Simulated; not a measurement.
# Relaxing random alloy of the tetragonal HfO2-TiO2 line, x = 0.375 (96 atoms)

Wanted: the relaxed structure of random alloy of the tetragonal HfO2-TiO2 line, x = 0.375 (96 atoms) and its electronic structure.

Calculated with an electronic-structure code; Kohn-Sham DFT, PBE, PAW (set soft_2), plane waves.

**1. Starting point**

The cell holds 96 atoms: 20 Hf, 12 Ti and 64 O. Its edges and angles: a = 9.964 Å, b = 9.964 Å, c = 10.264 Å, α = 90.0°, β = 90.0°, γ = 90.0°. It derives from HfO2 (tetragonal HfO2-TiO2) and TiO2, repeated 2×2×2. Tetragonal HfO2-TiO2: 96 atoms, 12 of 32 Hf sites given to Ti at random, cell and internal coordinates interpolated linearly between the end members (Vegard's rule); not relaxed, displaced by a Gaussian of 0.02 Å. Lattice constants are starting values near those of PBE.

What the set-up can't give: The host structure and its lattice constant were typed by rule, without a check against the phase diagram. No spin–orbit coupling is included, so levels derived from the heavy atoms are approximate.

**2. Single point at the start**

A single point comes first, to see the forces before anything moves.

Input file input.yaml:

```yaml
crystal:
  lattice:
    - [9.96366, 0.0, 0.0]
    - [0.0, 9.96366, 0.0]
    - [0.0, 0.0, 10.26388]
  atoms:
    - { symbol: Hf, position: [0.25326, 0.37377, 0.12397] }
    - { symbol: Ti, position: [0.24785, 0.12674, 0.37052] }
    - { symbol: O, position: [0.1285, 0.99847, 0.02562] }
    - { symbol: O, position: [0.1245, 0.00293, 0.27099] }
    - { symbol: O, position: [0.37435, 0.99923, 0.47721] }
    - { symbol: O, position: [0.37279, 0.99965, 0.22329] }
    - { symbol: Ti, position: [8.0e-05, 0.12617, 0.12286] }
    - { symbol: Hf, position: [0.0023, 0.37681, 0.37598] }
    - { symbol: O, position: [0.37681, 0.24863, 0.02476] }
    - { symbol: O, position: [0.37312, 0.24946, 0.27603] }
    - { symbol: O, position: [0.12361, 0.2492, 0.47366] }
    - { symbol: O, position: [0.1233, 0.24865, 0.22498] }
    - { symbol: Hf, position: [0.24776, 0.37547, 0.62823] }
    - { symbol: Hf, position: [0.25149, 0.12461, 0.87327] }
    - { symbol: O, position: [0.1235, 0.0034, 0.5251] }
    - { symbol: O, position: [0.12372, 0.00038, 0.77909] }
    - { symbol: O, position: [0.37524, 0.00124, 0.97558] }
    - { symbol: O, position: [0.37429, 0.99771, 0.72432] }
    - { symbol: Ti, position: [0.99958, 0.12618, 0.62663] }
    - { symbol: Hf, position: [0.00187, 0.37557, 0.87672] }
    - { symbol: O, position: [0.37349, 0.25251, 0.526] }
    - { symbol: O, position: [0.3744, 0.25098, 0.77485] }
    - { symbol: O, position: [0.12727, 0.25305, 0.97926] }
    - { symbol: O, position: [0.1222, 0.2471, 0.72402] }
    - { symbol: Ti, position: [0.25032, 0.87676, 0.12562] }
    - { symbol: Hf, position: [0.24594, 0.62439, 0.37661] }
    - { symbol: O, position: [0.12546, 0.50153, 0.02457] }
    - { symbol: O, position: [0.1246, 0.50037, 0.2758] }
    - { symbol: O, position: [0.3754, 0.50024, 0.47369] }
    - { symbol: O, position: [0.37576, 0.50024, 0.2272] }
    - { symbol: Ti, position: [0.00241, 0.62537, 0.12427] }
    - { symbol: Ti, position: [0.99872, 0.87585, 0.37515] }
    - { symbol: O, position: [0.37431, 0.75009, 0.02379] }
    - { symbol: O, position: [0.3764, 0.7491, 0.27739] }
    - { symbol: O, position: [0.12581, 0.75119, 0.47287] }
    - { symbol: O, position: [0.12534, 0.75149, 0.22314] }
    - { symbol: Hf, position: [0.24947, 0.87507, 0.62232] }
    - { symbol: Hf, position: [0.25063, 0.6267, 0.87333] }
    - { symbol: O, position: [0.1257, 0.49737, 0.52492] }
    - { symbol: O, position: [0.12176, 0.50225, 0.7758] }
    - { symbol: O, position: [0.37495, 0.49844, 0.97748] }
    - { symbol: O, position: [0.37895, 0.49627, 0.72741] }
    - { symbol: Ti, position: [0.00327, 0.62568, 0.62266] }
    - { symbol: Hf, position: [0.00173, 0.87464, 0.87382] }
    - { symbol: O, position: [0.37253, 0.75111, 0.52654] }
    - { symbol: O, position: [0.37375, 0.75104, 0.77277] }
    - { symbol: O, position: [0.12661, 0.75009, 0.97464] }
    - { symbol: O, position: [0.1248, 0.75174, 0.72646] }
    - { symbol: Hf, position: [0.75106, 0.37528, 0.12515] }
    - { symbol: Hf, position: [0.75124, 0.12547, 0.37633] }
    - { symbol: O, position: [0.62438, 0.99511, 0.02702] }
    - { symbol: O, position: [0.62939, 0.00089, 0.2748] }
    - { symbol: O, position: [0.87473, 0.99976, 0.47503] }
    - { symbol: O, position: [0.87275, 0.99896, 0.22306] }
    - { symbol: Ti, position: [0.5005, 0.1244, 0.12596] }
    - { symbol: Hf, position: [0.49965, 0.37698, 0.37542] }
    - { symbol: O, position: [0.8794, 0.24619, 0.02374] }
    - { symbol: O, position: [0.87681, 0.25508, 0.27452] }
    - { symbol: O, position: [0.62509, 0.24955, 0.47759] }
    - { symbol: O, position: [0.62442, 0.25137, 0.22438] }
    - { symbol: Ti, position: [0.74745, 0.37563, 0.62598] }
    - { symbol: Hf, position: [0.7526, 0.12478, 0.8738] }
    - { symbol: O, position: [0.62613, 0.00048, 0.52555] }
    - { symbol: O, position: [0.62485, 0.00233, 0.77572] }
    - { symbol: O, position: [0.87882, 0.00223, 0.97628] }
    - { symbol: O, position: [0.87173, 0.00121, 0.72582] }
    - { symbol: Ti, position: [0.50163, 0.1271, 0.62422] }
    - { symbol: Ti, position: [0.50165, 0.37387, 0.87881] }
    - { symbol: O, position: [0.87233, 0.24647, 0.52178] }
    - { symbol: O, position: [0.87321, 0.24775, 0.77881] }
    - { symbol: O, position: [0.62434, 0.2473, 0.97717] }
    - { symbol: O, position: [0.62382, 0.24752, 0.72671] }
    - { symbol: Hf, position: [0.75125, 0.87413, 0.12774] }
    - { symbol: Hf, position: [0.75026, 0.62825, 0.37598] }
    - { symbol: O, position: [0.62813, 0.50022, 0.02262] }
    - { symbol: O, position: [0.62992, 0.4989, 0.27461] }
    - { symbol: O, position: [0.87359, 0.49959, 0.47547] }
    - { symbol: O, position: [0.87541, 0.50133, 0.22849] }
    [... 12 atom lines left out ...]
    - { symbol: Hf, position: [0.50168, 0.6281, 0.62648] }
    - { symbol: Hf, position: [0.50178, 0.87324, 0.87331] }
    - { symbol: O, position: [0.87211, 0.75247, 0.5245] }
    - { symbol: O, position: [0.87781, 0.74843, 0.77415] }
    - { symbol: O, position: [0.62519, 0.75185, 0.97512] }
    - { symbol: O, position: [0.62542, 0.75003, 0.72535] }
kpoints:
  mp_grid: { grid: [2, 2, 2] }
hamiltonian:
  xc: pbe
scf:
  occupations: { method: fermi_dirac, width: 0.025 }
output:
  forces: true
```

Command:

```console
> dft run input.yaml --threads 5 --pin off --max-ram 76800MiB --backend cuda --events-out ev --progress --plain --runs-dir out
```

Numbers of over 12 decimals in the logs are rounded to 6 here.

The program printed:

```text
Engine: dft, x86_64-unknown-linux-gnu
Pseudopotentials: kind: paw
Pseudopotential: Hf, paw, valence charge 26, recommended cutoff 420 eV (normal), Hf.paw
Pseudopotential: Ti, paw, valence charge 12, recommended cutoff 420 eV (normal), Ti.paw
Pseudopotential: O, paw, valence charge 6, recommended cutoff 420 eV (normal), O.paw
[... 5 lines on functional and potentials left out ...]
concurrent solve slots: 4 of 5 are kept, ahead of what memory takes: no pass of the eigensolver takes more rounds on 4
GPU FFT provider: cuFFT
GPU libraries: cuBLAS 13.8.2, cuFFT 12.4.0, cuSOLVER 12.3.4
Crystal: 96 atoms, lattice volume = 1018.942 Å³
Basis set: ecut = 420 eV, 19903 PW (Γ), exchange–correlation on 144×144×144 points (8 copies of the dense FFT grid, shifted against one another)
Bands: 620, of which v1, the nominal top of the filled ones, is band 524 counted from 1 (523 counted from 0)
Symmetry: 1 space group operations
Space group: P1 (ITA 1), of the structure as read, at distance tolerance 1.0e-4 Å
k-points: 8
[... 7 lines on functional and potentials left out ...]
Initial density: superposition of atomic densities (neutral atoms: chi_scale 0, normalization atom), corrected by the library's trained network
Initial wavefunctions: pseudopotential atomic-orbital guess
GPU buffer pool allocated for 373248 grid points (all kernels)
GPU transforms: local potential and band sums: pruned to the plane-wave sphere, on 72×72×72
Functional: x = pbe(κ = 0.804, μ = 0.219515), c = pbe(β = 0.066725)
SCF iter   1: F=—  HF=-380882.305560 eV  |F-HF|=—  |Δ(HF+E_count)|=         —  Δρ=5.04e-3  dr2=2.06e-1  ethr=1.77e-3  ⟨swp⟩=5.0  Hψ=15036  notcnv=0  defer=301
preconditioner: auto → Resta (q_TF=auto, 2.741 Å⁻¹)  ε∞=6.0  [insulator: Δε(μ)=2.181 eV  Ē_g=16.265 eV  σ=0.025 eV  W_gap=1.00  n_scr=356 (ndim 8)  ℏωp=36.5 eV  f_vac=0.046  D(μ)=0.00/eV (n_scr^D=0)  ε∞_Penn≈6.0]
SCF iter   2: F=—  HF=-380882.302762 eV  |F-HF|=—  |Δ(HF+E_count)|=   2.80e-3  Δρ=3.14e-3  dr2=7.23e-2  ethr=1.96e-5  ⟨swp⟩=2.0  Hψ=9633  notcnv=0  defer=631
SCF iter   3: F=—  HF=-380882.304697 eV  |F-HF|=—  |Δ(HF+E_count)|=   1.94e-3  Δρ=1.59e-3  dr2=1.51e-2  ethr=6.90e-6  ⟨swp⟩=3.6  Hψ=8839  notcnv=0  defer=527
automatic band count: iteration 3 solves 607 bands in place of 620: the levels show a gap, and the empty bands left out lie too high to hold charge; the band table lists the bands solved (type scf.n_extra_bands for more)
SCF iter   4: F=—  HF=-380882.303448 eV  |F-HF|=—  |Δ(HF+E_count)|=   1.25e-3  Δρ=6.09e-4  dr2=4.11e-3  ethr=1.44e-6  ⟨swp⟩=2.9  Hψ=8175  notcnv=0  defer=527
SCF iter   5: F=—  HF=-380882.302042 eV  |F-HF|=—  |Δ(HF+E_count)|=   1.41e-3  Δρ=1.81e-4  dr2=4.64e-4  ethr=3.92e-7  ⟨swp⟩=2.0  Hψ=8096  notcnv=0  defer=527
SCF iter   6: F=—  HF=-380882.302208 eV  |F-HF|=—  |Δ(HF+E_count)|=   1.66e-4  Δρ=1.28e-4  dr2=1.87e-4  ethr=4.43e-8  ⟨swp⟩=2.0  Hψ=8063  notcnv=0  defer=527
SCF iter   7: F=—  HF=-380882.302208 eV  |F-HF|=—  |Δ(HF+E_count)|=   2.64e-7  Δρ=3.85e-5  dr2=2.00e-5  ethr=1.79e-8  ⟨swp⟩=2.0  Hψ=7336  notcnv=0  defer=527
SCF iter   8: F=—  HF=-380882.308309 eV  |F-HF|=—  |Δ(HF+E_count)|=   6.10e-3  Δρ=2.55e-5  dr2=7.56e-6  ethr=1.91e-9  ⟨swp⟩=2.0  Hψ=9048  notcnv=0  defer=527
SCF iter   9: F=—  HF=-380882.308311 eV  |F-HF|=—  |Δ(HF+E_count)|=   1.78e-6  Δρ=1.27e-5  dr2=1.85e-6  ethr=7.21e-10  ⟨swp⟩=2.0  Hψ=8361  notcnv=0  defer=527
SCF iter  10: F=—  HF=-380882.308312 eV  |F-HF|=—  |Δ(HF+E_count)|=   4.89e-7  Δρ=5.90e-6  dr2=3.75e-7  ethr=1.76e-10  ⟨swp⟩=2.0  Hψ=8361  notcnv=0  defer=527
SCF iter  11: F=-380882.308312 eV  HF=-380882.308312 eV  |F-HF|=2.94e-8  |Δ(HF+E_count)|=   4.21e-8  Δρ=1.99e-6  dr2=3.43e-8  ethr=9.54e-12  ⟨swp⟩=4.1  Hψ=15842  notcnv=0
SCF 1 converged in 11 iterations: F = -380882.308312 eV  dr2 = 3.43e-8
  greatest PAW one-centre occupation: 0.999 electrons in one spin orbital (limit 2), on the Ti atom at site 24 (counted from 0), in its partial waves of l = 0
SCF converged after 11 iterations
Free energy (F): -380882.308312 eV
Harris-Foulkes:  -380882.308312 eV  (|F-HF|=2.94e-8)
Internal energy: -380882.308312 eV  (E = F + TS)
E sigma→0 (E₀):  -380882.308312 eV
Fermi energy:    14.478836 eV
--- Per-component energies (eV) ---
  E_band       = -1565.305872
  E_kinetic    = 22929.256161
  E_local      = -143457.008846  (includes V_loc(G=0)·N_el)
  E_nonlocal   = -21742.700040
  E_hartree    = 64675.820205
  E_xc         = -11920.202805
  E_vxc        = -12851.489632  (∫ρ·V_xc dr)
  E_paw        = -161203.456183  (= ΣΔE_a)
  E_vpaw       = 24204.839174  (= ΣTr[D̂ρ^β])
  E_aug_tail   = 0.159456  (compensation charges beyond the density's cutoff)
  E_ewald      = -130164.176259
  E_smearing   = -0.000000  (= −TS)
  E_closure    = -0.000000  (closes the sum)
  Σ components = -380882.308312   (vs F -380882.308312, Δ=0.00e0)
--- Forces (eV/Å), atoms counted from 1 ---
  atom   1  Hf    -0.54602976    -0.23079736     0.35462190
  atom   2  Ti    -0.26027466    -0.14858910     0.33018520
  atom   3  O     -0.19434702     0.22604687     1.50703225
  atom   4  O     -0.02997621    -0.38747093     1.48382059
  atom   5  O     -0.75028437     1.20543866    -0.93650388
  atom   6  O      0.14239291     0.21824581    -0.92457095
  atom   7  Ti     0.10475531    -0.31488620     0.33379180
  atom   8  Hf    -0.81877716    -0.19331842    -0.19025586
  atom   9  O      1.30075292    -0.67459246     0.49473744
  atom  10  O     -0.80588393    -1.10491755     0.31083211
  atom  11  O      1.13888060    -1.15946087    -0.16771775
  atom  12  O     -0.32818730    -0.88925988    -0.45969660
  atom  13  Hf     0.93292615    -0.43920604    -0.05589753
  atom  14  Hf     0.17746022    -0.14157977     0.75462264
[...]
atom  95  O      1.19814203    -1.54155340    -0.73016006
  atom  96  O      0.17239438     0.00318069     0.91864655
  max |Σ_I F_I| component: 2.81e-5 eV/Å
```

Run time: 13 s. Hardware: 1 × NVIDIA H100 80GB HBM3 with 5 threads of AMD EPYC 7R13 (Zen 3), shared host; peak memory 1.4 GiB.

That memory is the host's.

The program notes that it cut back its plan to fit the GPU's memory.

The run gave:

| Quantity | Value |
| --- | --- |
| free energy | -380882.3083 eV |
| free energy per atom | -3967.5240 eV/atom |
| SCF cycles | 11 |
| r.m.s. force component | 0.7235 eV/Å |
| longest force | 2.525 eV/Å |
| Fermi energy | 14.48 eV |

The r.m.s. force component of 0.72 eV/Å sets the starting point.

Length of the force by element:

| element | coordination | atoms | mean length of the force (eV/Å) | spread | least | most |
| --- | --- | --- | --- | --- | --- | --- |
| Hf | all | 20 | 0.862 | 0.312 | 0.248 | 1.47 |
| O | all | 64 | 1.31 | 0.569 | 0.216 | 2.53 |
| Ti | all | 12 | 0.542 | 0.232 | 0.320 | 1.23 |

(Part 1 of 4 ends here.)

[Logs are printed without paths, hosts, clocks, repeated set-up lines and the standing remarks that a program may print on its own settings, such as how far it seeks lower states.]

[Hosts, paths, dates, database ids (printed as entryN), source tags and the programs' standing remarks are cut or masked in the printed files.]
